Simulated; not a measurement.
# fcc Co(100) / fcc Ag(100) interface: transmission and 2AR, part 2 of 3

How much resistance does one fcc Co(100) / fcc Ag(100) interface add to a current across the layers?

unnamed code; plane-wave DFT, PBE, PAW files, collinear spin; ballistic transport by layer matching (Landauer), zero bias; PAW set soft_1 (the session's first sound run).

So far: Set-up; Transmission: PBE.

## 2. Transmission: PBE (continued)

ELF in the ca plane at fractional y = 0.000, with atoms of Co and Ag within 0.2 Å of it. It is the smooth field of the valence electrons, not physical close to the nuclei.

Ten even steps from '0' (0.16) to '9' (0.81), each cell a mean:
```
20120156400200365101101368530000000146852000
00221012101210122012110244310000000024431000
02222100012221000122111012100000000001210000
22222221222223211222121000000000000000000000
12222200122222100122111000000000000000000000
01221001002221010012110133210000000013320000
10120034301210244101100356520000000135642000
20110168500200487201101479630000000148963000
```
Columns run along c (16.0 Å, from fractional 0.20 to 0.61 of the cell), rows up along a (2.7 Å). Atoms in or near the plane, at fractional coordinates: Co at (0.26, 0.00), Co at (0.34, 0.00), Ag at (0.43, 0.00), Ag at (0.55, 0.00).

The larger of the two leads' potential steps is 10 meV from period to period, small in itself. The program estimates the junction's conductance to 1.4 % from the k-mesh, 1.6 % from the leads' distance from neutral and 3.4 % from their steps.

## 3. Resistance: PBE

This step: plane-wave DFT, PBE, PAW files, collinear spin; ballistic transport by layer matching (Landauer), zero bias; specific resistance of one interface, 1/T less the mean of the leads' 1/N; PAW set soft_1.

This step gave:

```yaml
area_resistance: 0.2524 fΩ m²
t_over_the_leads_mean_channel_count: 0.5236
spin_asymmetry_gamma: 0.8912 (R down - R up) / (R down + R up)
twice_the_interface_resistance_2ar_or_2ar_star_for_magnets: 2.453 fΩ m²
```

2AR*, the mean of the two spins' resistances, is 2.45 fΩ m² here.

By hand, with means over the energies near the Fermi level: RA per spin = A (h/e²)(1/T − ½[1/N₁ + 1/N₂]); spin up: 7.275×10⁻²⁰ m² × 25 813 Ω × (1/0.7746 − ½[1/0.9381 + 1/0.8119]) = 0.267 fΩ m²; spin down: 7.275×10⁻²⁰ m² × 25 813 Ω × (1/0.2927 − ½[1/1.515 + 1/0.8119]) = 4.64 fΩ m². The spins conduct in parallel, so 1/RA = 1/0.267 + 1/4.64 and RA = 0.252 fΩ m²; γ = (4.64 − 0.267)/(4.64 + 0.267) = 0.89, and 2AR* = (0.267 + 4.64)/2 = 2.45 fΩ m².

## 4. Transmission: PBE, coarse mesh, least span asked of the mesh across the current 40 Å

The same cell on a mesh a third as fine shows what a quick run would give. To save time only the energies from -0.06 to 0.06 eV are solved. The mesh is 16×16 and the cutoff, the files' own for this level, 420 eV.

This step: plane-wave DFT, PBE, PAW files, collinear spin; ballistic transport by layer matching (Landauer), zero bias; PAW set soft_1.

Input file input.yaml:

```yaml
crystal:
  lattice:
    - [2.6971855982, 0.0, 0.0]
    - [0.0, 2.6971855982, 0.0]
    - [0.0, 0.0, 38.725004041]
  atoms:
    - { symbol: Co, position: [0.0, 0.0, 0.025823109], spin: 2.0 }
    - { symbol: Co, position: [0.5, 0.5, 0.0652770707], spin: 2.0 }
    - { symbol: Co, position: [0.0, 0.0, 0.1047310324], spin: 2.0 }
    - { symbol: Co, position: [0.5, 0.5, 0.1441849941], spin: 2.0 }
    - { symbol: Co, position: [0.0, 0.0, 0.1836389559], spin: 2.0 }
    - { symbol: Co, position: [0.5, 0.5, 0.2230929176], spin: 2.0 }
    - { symbol: Co, position: [0.0, 0.0, 0.2625468793], spin: 2.0 }
    - { symbol: Co, position: [0.5, 0.5, 0.302000841], spin: 2.0 }
    - { symbol: Co, position: [0.0, 0.0, 0.3414548027], spin: 2.0 }
    - { symbol: Co, position: [0.5, 0.5, 0.3809087644], spin: 2.0 }
    - { symbol: Ag, position: [0.0, 0.0, 0.4309087644] }
    - { symbol: Ag, position: [0.5, 0.5, 0.4914548027] }
    - { symbol: Ag, position: [0.0, 0.0, 0.552000841] }
    - { symbol: Ag, position: [0.5, 0.5, 0.6125468793] }
    - { symbol: Ag, position: [0.0, 0.0, 0.6730929176] }
    - { symbol: Ag, position: [0.5, 0.5, 0.7336389559] }
    - { symbol: Ag, position: [0.0, 0.0, 0.7941849941] }
    - { symbol: Ag, position: [0.5, 0.5, 0.8547310324] }
    - { symbol: Ag, position: [0.0, 0.0, 0.9152770707] }
    - { symbol: Ag, position: [0.5, 0.5, 0.975823109] }
magnetization:
  spin_polarized: true
kpoints:
  mp_grid: { grid: [14, 14, 1] }
hamiltonian:
  xc: pbe
  pseudopotentials: { kind: paw, paw: { folder: soft_1 } }
scf:
  occupations: { method: fermi_dirac, width: 0.1 }
output:
  transmission:
    leads: [[4, 5], [14, 15]]
    kmesh: [16, 16]
    e_range: [-0.06, 0.06]
    de: 0.04
  write_potential: true
  write_density: true
  volumetric_format: npy
```

On the command line:

```sh
dft run input.yaml --threads 4 --pin off --max-ram 15360MiB --backend cpu --events-out ev --progress --plain --runs-dir out
```

Numbers of over 12 decimals in the logs are rounded to 6 here.

Log:

```text
[...]
Crystal: 20 atoms, lattice volume = 281.717 Å³
Basis set: ecut = 420 eV, 5613 PW (Γ)
Bands: 228, of which v1, the nominal top of the filled ones, is band 180 counted from 1 (179 counted from 0)
Symmetry: 16 space group operations
[...]
k-points: 36 of 196
[...]
Starting moments: Σ|m| = 20 μB on 10 of 20 sites
[...]
SCF iter   1: F=—  HF=-127164.117239 eV  |F-HF|=—  |Δ(HF+E_count)|=         —  Δρ=5.42e-2 (↑4.56e-2 ↓5.42e-2)  dr2=9.40e2  dr2_m=1.08e0  M=15.633 μB ∫|m|=16.214 μB  β_m=0.30  ethr=3.10e-3  ⟨swp⟩=4.6  Hψ=50839  notcnv=0  defer=579
[...]
SCF iter  24: F=-127165.517435 eV  HF=-127165.517435 eV  |F-HF|=3.79e-8  |Δ(HF+E_count)|=  2.04e-10  Δρ=1.60e-6 (↑3.95e-7 ↓1.60e-6)  dr2=3.87e-8  dr2_m=1.01e-9  M=16.990 μB ∫|m|=18.577 μB  ethr=1.30e-11  ⟨swp⟩=8.8  Hψ=67194  notcnv=0
SCF 1 converged in 24 iterations: F = -127165.517435 eV  dr2 = 3.87e-8
[...]
transmission: 234 of 2340 steps passed
transmission: 468 of 2340 steps passed
[...]
transmission: 2340 of 2340 steps passed
SCF converged after 24 iterations
Magnetization: 16.9899 μB (188.4949 up, 171.5051 down)
Absolute magnetization: 18.5940 μB (∫|ρ↑−ρ↓|, with the PAW one-centre terms)
[...]
Per-site moments (μB) at R_I (Å): [(1.732867, 1.008033), (1.773408, 1.008033), (1.765993, 1.008033), (1.787584, 1.008033), (1.775888, 1.008033), (1.775888, 1.008033), (1.787584, 1.008033), (1.765993, 1.008033), (1.773408, 1.008033), (1.732867, 1.008033), (0.00256523, 1.112589), (-0.00343468, 1.112589), (3.303228876474683e-5, 1.112589), (0.000209012, 1.112589), (-0.000109398, 1.112589), (-0.000109398, 1.112589), (0.000209012, 1.112589), (3.303228875946433e-5, 1.112589), (-0.00343468, 1.112589), (0.00256523, 1.112589)]
Free energy (F): -127165.517435 eV
[...]
Internal energy: -127164.944194 eV  (E = F + TS)
E sigma→0 (E₀):  -127165.230814 eV
Entropy (-TS):   -0.573241 eV (-28.662 meV/atom)
Fermi energy:    17.730168 eV
[...]
--- Band table (eV; the first three rows and the last of 72) ---
  k-point 0 ↑: bands = [... 176 lower, 15.9919, 16.0079, 16.0660, 16.0946, 16.1486, 16.1486, 16.2272, 16.4243, ... 44 higher]
  k-point 1 ↑: bands = [... 176 lower, 16.0063, 16.0115, 16.0510, 16.0533, 16.0845, 16.1347, 16.3181, 16.3400, ... 44 higher]
  k-point 2 ↑: bands = [... 176 lower, 16.0064, 16.0273, 16.0331, 16.0413, 16.1022, 16.3012, 16.3084, 16.3397, ... 44 higher]
  k-point 35 ↓: bands = [... 176 lower, 18.5973, 18.5973, 18.6200, 18.6200, 19.0355, 19.0355, 20.1880, 20.1880, ... 44 higher]
--- Transmission ---
  basis      : 69 plane waves across, 26 finite elements along
  points     : 45, standing for a mesh of 16 x 16
[...]
channels       : 9.414062e-1 up, 1.519531e0 down
    conductance    : none, the energies end too early or step too widely for 300 K: set another output.transmission.e_range or a lower de, or, where they end at an eighth of basis.ecutwfc, a higher one
    slowest decay  : 0.0352 /Å at (0.3125, 0.3125)
[...]
channels       : 8.281250e-1 up, 8.281250e-1 down
[...]
slowest decay  : 0.0441 /Å at (0.0625, 0.0000)
  junction   : crystal 0 to crystal 1, 8.57 to 25.59 Å
    transmission   : 7.706405e-1 up, 2.788870e-1 down
[...]
```

Elapsed: 3.7 min, on 4 threads of Arm Neoverse V2, shared host; peak memory 3.6 GiB.

The run finished; it serves as a test, and its numbers are not taken as the result.

## 5. Resistance: PBE, coarse mesh

This step: plane-wave DFT, PBE, PAW files, collinear spin; ballistic transport by layer matching (Landauer), zero bias; specific resistance of one interface, 1/T less the mean of the leads' 1/N; PAW set soft_1.

This step gave:

- area resistance: 0.2783 fΩ m²
- T over the leads' mean channel count: 0.5110
- spin asymmetry γ: 0.8884 (R down - R up) / (R down + R up)
- twice the interface resistance (2AR, or 2AR* for magnets): 2.642 fΩ m²

2AR*, the mean of the two spins' resistances, is 2.64 fΩ m² here, against 2.45 in the first run; 51.1 % of the two leads' mean channel count pass, 52.4 % before.

## 6. Transmission: LDA

The functional changes to LDA at the same atoms, which shifts d bands against the Fermi level. To save time only the energies from -0.06 to 0.06 eV are solved. The mesh is 46×46 and the cutoff, the files' own for this level, 420 eV.

This step: plane-wave DFT, LDA, PAW files, collinear spin; ballistic transport by layer matching (Landauer), zero bias; PAW set soft_1.

Edit input.yaml of step 4 so:

```diff
@@ -31,4 +31,4 @@
 hamiltonian:
-  xc: pbe
-  pseudopotentials: { kind: paw, paw: { folder: soft_1 } }
+  xc: lda
+  pseudopotentials: { kind: paw, paw: { folder: soft_1 }, xc_functional: pbe }
 scf:
@@ -38,3 +38,3 @@
     leads: [[4, 5], [14, 15]]
-    kmesh: [16, 16]
+    kmesh: [46, 46]
     e_range: [-0.06, 0.06]
```

Log:

```text
[...]
Crystal: 20 atoms, lattice volume = 281.717 Å³
Basis set: ecut = 420 eV, 5613 PW (Γ)
Bands: 228, of which v1, the nominal top of the filled ones, is band 180 counted from 1 (179 counted from 0)
Symmetry: 16 space group operations
[...]
k-points: 36 of 196
[...]
Starting moments: Σ|m| = 20 μB on 10 of 20 sites
[...]
SCF iter   1: F=—  HF=-125207.089990 eV  |F-HF|=—  |Δ(HF+E_count)|=         —  Δρ=6.23e-2 (↑5.77e-2 ↓6.23e-2)  dr2=1.01e3  dr2_m=1.89e0  M=14.997 μB ∫|m|=15.422 μB  β_m=0.30  ethr=3.10e-3  ⟨swp⟩=4.6  Hψ=50698  notcnv=0  defer=603
[...]
SCF iter  24: F=-125206.536927 eV  HF=-125206.536927 eV  |F-HF|=3.19e-8  |Δ(HF+E_count)|=  3.49e-10  Δρ=2.81e-6 (↑6.96e-7 ↓2.81e-6)  dr2=3.45e-8  dr2_m=3.15e-9  M=16.505 μB ∫|m|=17.603 μB  ethr=6.50e-12  ⟨swp⟩=9.0  Hψ=68302  notcnv=0
SCF 1 converged in 24 iterations: F = -125206.536927 eV  dr2 = 3.45e-8
[...]
transmission: 1560 of 15600 steps passed
transmission: 3120 of 15600 steps passed
[...]
transmission: 15600 of 15600 steps passed
SCF converged after 24 iterations
Magnetization: 16.5051 μB (188.2525 up, 171.7475 down)
Absolute magnetization: 17.6152 μB (∫|ρ↑−ρ↓|, with the PAW one-centre terms)
[...]
Per-site moments (μB) at R_I (Å): [(1.658454, 1.008033), (1.702899, 1.008033), (1.695637, 1.008033), (1.714517, 1.008033), (1.703417, 1.008033), (1.703417, 1.008033), (1.714517, 1.008033), (1.695637, 1.008033), (1.702899, 1.008033), (1.658454, 1.008033), (0.00514613, 1.112589), (-0.00356507, 1.112589), (-0.000439861, 1.112589), (-0.000308949, 1.112589), (-0.000588113, 1.112589), (-0.000588113, 1.112589), (-0.000308949, 1.112589), (-0.000439861, 1.112589), (-0.00356507, 1.112589), (0.00514613, 1.112589)]
Free energy (F): -125206.536927 eV
[...]
Internal energy: -125205.941925 eV  (E = F + TS)
E sigma→0 (E₀):  -125206.239426 eV
Entropy (-TS):   -0.595001 eV (-29.750 meV/atom)
Fermi energy:    17.258449 eV
[...]
--- Band table (eV; the first three rows and the last of 72) ---
  k-point 0 ↑: bands = [... 176 lower, 15.7705, 15.8080, 15.8114, 15.8114, 15.8535, 15.8661, 15.9279, 16.0693, ... 44 higher]
  k-point 1 ↑: bands = [... 176 lower, 15.7073, 15.7774, 15.7926, 15.7994, 15.8495, 15.8884, 15.9944, 16.0424, ... 44 higher]
  k-point 2 ↑: bands = [... 176 lower, 15.7213, 15.7508, 15.7771, 15.7842, 15.8281, 15.9855, 16.0105, 16.0205, ... 44 higher]
  k-point 35 ↓: bands = [... 176 lower, 18.0933, 18.0933, 18.1858, 18.1858, 18.7266, 18.7266, 19.8351, 19.8351, ... 44 higher]
--- Transmission ---
  basis      : 69 plane waves across, 26 finite elements along
  points     : 300, standing for a mesh of 46 x 46
[...]
channels       : 9.059546e-1 up, 1.425803e0 down
[...]
slowest decay  : 0.0298 /Å at (0.4565, 0.4130)
[...]
channels       : 8.109641e-1 up, 8.109641e-1 down
[...]
slowest decay  : 0.0201 /Å at (0.0652, 0.0217)
  junction   : crystal 0 to crystal 1, 8.57 to 25.59 Å
    transmission   : 7.705696e-1 up, 2.498823e-1 down
[...]
```

Elapsed: 4.8 min, on 4 threads; peak memory 3.6 GiB.

Numbers from this step:

- free energy: -125206.5369 eV
- energy at zero smearing: -125206.2394 eV
- Fermi energy: 17.26 eV
- magnetization: 16.51 μB
- absolute magnetization: 17.62 μB
- step of the lead's potential: 8.3 meV
- step of the upper lead's potential: 3.9 meV

Per spin. Table of transmission, zone mean by energy, zero at the Fermi level:

```
energy (eV)   T up  T down
    -0.0600  0.764   0.292
    -0.0200  0.771   0.250
     0.0200  0.775   0.225
     0.0600  0.778   0.201
```

Nearest the Fermi level spin up passes 0.771 of 0.906 channels of the lower lead and spin down 0.250 of 1.43.

## 7. Resistance: LDA

This step: plane-wave DFT, LDA, PAW files, collinear spin; ballistic transport by layer matching (Landauer), zero bias; specific resistance of one interface, 1/T less the mean of the leads' 1/N; PAW set soft_1.

This step gave:

```yaml
area_resistance: 0.2371 fΩ m²
t_over_the_leads_mean_channel_count: 0.5104
spin_asymmetry_gamma: 0.9204 (R down - R up) / (R down + R up)
twice_the_interface_resistance_2ar_or_2ar_star_for_magnets: 3.101 fΩ m²
```

2AR*, the mean of the two spins' resistances, is 3.10 fΩ m² here, against 2.45 in the first run; 51.0 % of the two leads' mean channel count pass, 52.4 % before.

## 8. Transmission: r2SCAN, cutoff 500 eV

The same with r2SCAN, the dearer rung. To save time only the energies from -0.06 to 0.06 eV are solved. The mesh is 46×46 and the cutoff, the files' own for this level, 500 eV.

This step: plane-wave DFT, r2SCAN, PAW files, collinear spin; ballistic transport by layer matching (Landauer), zero bias; PAW set soft_1.

Edit input.yaml of step 6 so:

```diff
@@ -31,4 +31,4 @@
 hamiltonian:
-  xc: lda
-  pseudopotentials: { kind: paw, paw: { folder: soft_1 }, xc_functional: pbe }
+  xc: r2scan
+  pseudopotentials: { kind: paw, paw: { folder: soft_1 } }
 scf:
```

Log:

```text
[...]
Crystal: 20 atoms, lattice volume = 281.717 Å³
Basis set: ecut = 500 eV, 7009 PW (Γ), exchange–correlation on 80×80×1152 points (64 copies of the dense FFT grid, shifted against one another)
Bands: 228, of which v1, the nominal top of the filled ones, is band 180 counted from 1 (179 counted from 0)
Symmetry: 16 space group operations
[...]
k-points: 36 of 196
[...]
Starting moments: Σ|m| = 20 μB on 10 of 20 sites
[...]
SCF iter   1: F=—  HF=-127349.890550 eV  |F-HF|=—  |Δ(HF+E_count)|=         —  Δρ=4.37e-2 (↑3.87e-2 ↓4.37e-2)  dr2=7.42e2  dr2_τ=2.00e-1  dr2_m=8.27e-1  M=18.499 μB ∫|m|=19.464 μB  β_m=1.00  ethr=3.10e-3  ⟨swp⟩=4.8  Hψ=51352  notcnv=0  defer=692
[...]
SCF iter  31: F=-127353.817360 eV  HF=-127353.817360 eV  |F-HF|=5.26e-8  |Δ(HF+E_count)|=   1.44e-8  Δρ=2.14e-6 (↑7.08e-7 ↓2.14e-6)  dr2=6.16e-8  dr2_τ=5.29e-11  dr2_m=1.79e-9  M=18.966 μB ∫|m|=21.629 μB  ethr=8.19e-12  ⟨swp⟩=8.4  Hψ=71391  notcnv=0
SCF 1 converged in 31 iterations: F = -127353.817360 eV  dr2 = 6.16e-8
[...]
transmission: 1800 of 18000 steps passed
transmission: 3600 of 18000 steps passed
[...]
transmission: 18000 of 18000 steps passed
this state was not tested for a lower state beside it, because the mixer in use, unlike msr1, does not test its closes by its own steps (another_mixer; see scf.mixing.algorithm and scf.lower_state_search)
SCF converged after 31 iterations
Magnetization: 18.9658 μB (189.4829 up, 170.5171 down)
Absolute magnetization: 21.6648 μB (∫|ρ↑−ρ↓|, with the PAW one-centre terms)
[...]
Per-site moments (μB) at R_I (Å): [(2.004068, 1.008033), (2.002005, 1.008033), (2.017579, 1.008033), (2.028765, 1.008033), (2.016781, 1.008033), (2.016781, 1.008033), (2.028765, 1.008033), (2.017579, 1.008033), (2.002005, 1.008033), (2.004068, 1.008033), (-0.00388885, 1.112589), (-0.00199459, 1.112589), (7.881079012287957e-5, 1.112589), (0.000574817, 1.112589), (5.3814679459008686e-5, 1.112589), (5.381467946220175e-5, 1.112589), (0.000574817, 1.112589), (7.881079011536513e-5, 1.112589), (-0.00199459, 1.112589), (-0.00388885, 1.112589)]
Free energy (F): -127353.817360 eV
[...]
Internal energy: -127353.363148 eV  (E = F + TS)
E sigma→0 (E₀):  -127353.590254 eV
Entropy (-TS):   -0.454211 eV (-22.711 meV/atom)
Fermi energy:    17.810467 eV
[...]
--- Band table (eV; the first three rows and the last of 72) ---
  k-point 0 ↑: bands = [... 176 lower, 15.0396, 15.0899, 15.1581, 15.2041, 15.3183, 15.3869, 15.3869, 15.5100, ... 44 higher]
  k-point 1 ↑: bands = [... 176 lower, 15.0038, 15.1866, 15.2328, 15.2406, 15.3990, 15.4106, 15.4225, 15.5292, ... 44 higher]
  k-point 2 ↑: bands = [... 176 lower, 15.0520, 15.1185, 15.1523, 15.2681, 15.3319, 15.3986, 15.5323, 15.6032, ... 44 higher]
  k-point 35 ↓: bands = [... 176 lower, 19.0810, 19.0810, 19.1209, 19.1209, 19.2139, 19.2139, 19.9868, 19.9868, ... 44 higher]
--- Transmission ---
  basis      : 69 plane waves across, 30 finite elements along
  points     : 300, standing for a mesh of 46 x 46
[...]
channels       : 1.045841e0 up, 2.077505e0 down
[...]
slowest decay  : 0.0308 /Å at (0.4783, 0.4348)
[...]
channels       : 8.128544e-1 up, 8.128544e-1 down
[...]
slowest decay  : 0.0241 /Å at (0.0435, 0.0435)
  junction   : crystal 0 to crystal 1, 8.57 to 25.59 Å
    transmission   : 7.685693e-1 up, 4.336895e-1 down
[...]
```

It took 9.8 min on 4 threads; peak memory 4.8 GiB; 38 min of CPU time.

Numbers from this step:

| Quantity | Value |
| --- | --- |
| free energy | -127353.8174 eV |
| energy at zero smearing | -127353.5903 eV |
| Fermi energy | 17.81 eV |
| magnetization | 18.97 μB |
| absolute magnetization | 21.66 μB |
| step of the lead's potential | 20.5 meV |
| step of the upper lead's potential | 6.3 meV |

Per spin. The transmission, zone mean by energy, zero at the Fermi level:

```
energy (eV)   T up  T down
    -0.0600  0.764   0.450
    -0.0200  0.769   0.434
     0.0200  0.765   0.421
     0.0600  0.764   0.407
```

Nearest the Fermi level spin up passes 0.769 of 1.05 channels of the lower lead and spin down 0.434 of 2.08.

## 9. Resistance: r2SCAN

This step: plane-wave DFT, r2SCAN, PAW files, collinear spin; ballistic transport by layer matching (Landauer), zero bias; specific resistance of one interface, 1/T less the mean of the leads' 1/N; PAW set soft_1.

This step gave:

- area resistance: 0.3500 fΩ m²
- T over the leads' mean channel count: 0.4994
- spin asymmetry γ: 0.7489 (R down - R up) / (R down + R up)
- twice the interface resistance (2AR, or 2AR* for magnets): 1.594 fΩ m²

2AR*, the mean of the two spins' resistances, is 1.59 fΩ m² here, against 2.45 in the first run; 49.9 % of the two leads' mean channel count pass, 52.4 % before.

[end of part 2 of 3]

[Logs are printed without paths, hosts, clocks, repeated set-up lines and the standing remarks that a program may print on its own settings, such as how far it seeks lower states.]

[Hosts, paths, dates, database ids (printed as entryN), source tags and the programs' standing remarks are cut or masked in the printed files.]
